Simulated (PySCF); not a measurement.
Gas-phase reaction: InCl + 2 HCl → InH2Cl + 2 Cl

Method: PySCF energies plus ideal-gas RRHO corrections (1 bar). † marks an energy on the PBE0/def2-TZVP geometry and frequencies; other levels use their own. Open shells (unrestricted): Cl (multiplicity 2, electronic degeneracy 6); the rest are closed-shell singlets. Spin-orbit splitting is ignored; it lowers the true energy and changes the entropy of Cl. B3LYP is the form with VWN-RPA correlation. In: scalar-relativistic def2 core potential, no spin-orbit coupling. InH2Cl: computed as isolated molecules; such fragments, hydroxides, amides, oligomers or adducts are transient or little studied in the gas. The harmonic model lacks anharmonicity and excited electronic states, which grow with temperature; levels with a mode under 35 cm⁻¹ are left out.

```json
[
 {"level": "B3LYP/def2-TZVP†", "ΔE electronic, kJ": "499", "ΔH°(298 K), kJ": "493", "ΔS°(298 K), J/K": "-9", "ΔG°(2000 K), kJ": "487"},
 {"level": "M06-2X/def2-TZVP†", "ΔE electronic, kJ": "499", "ΔH°(298 K), kJ": "493", "ΔS°(298 K), J/K": "-9", "ΔG°(2000 K), kJ": "487"},
 {"level": "PBE/def2-SVP", "ΔE electronic, kJ": "513", "ΔH°(298 K), kJ": "507", "ΔS°(298 K), J/K": "-9", "ΔG°(2000 K), kJ": "500"},
 {"level": "PBE0/def2-TZVP", "ΔE electronic, kJ": "497", "ΔH°(298 K), kJ": "491", "ΔS°(298 K), J/K": "-9", "ΔG°(2000 K), kJ": "485"},
 {"level": "r2SCAN/def2-TZVP†", "ΔE electronic, kJ": "494", "ΔH°(298 K), kJ": "488", "ΔS°(298 K), J/K": "-9", "ΔG°(2000 K), kJ": "482"},
 {"level": "LDA/def2-TZVP†", "ΔE electronic, kJ": "566", "ΔH°(298 K), kJ": "560", "ΔS°(298 K), J/K": "-9", "ΔG°(2000 K), kJ": "554"},
 {"level": "ωB97X-V/def2-TZVP†", "ΔE electronic, kJ": "480", "ΔH°(298 K), kJ": "474", "ΔS°(298 K), J/K": "-9", "ΔG°(2000 K), kJ": "468"}
]
```
ΔH° is lowest at ωB97X-V/def2-TZVP† and highest at LDA/def2-TZVP†. No reference value is set beside these.
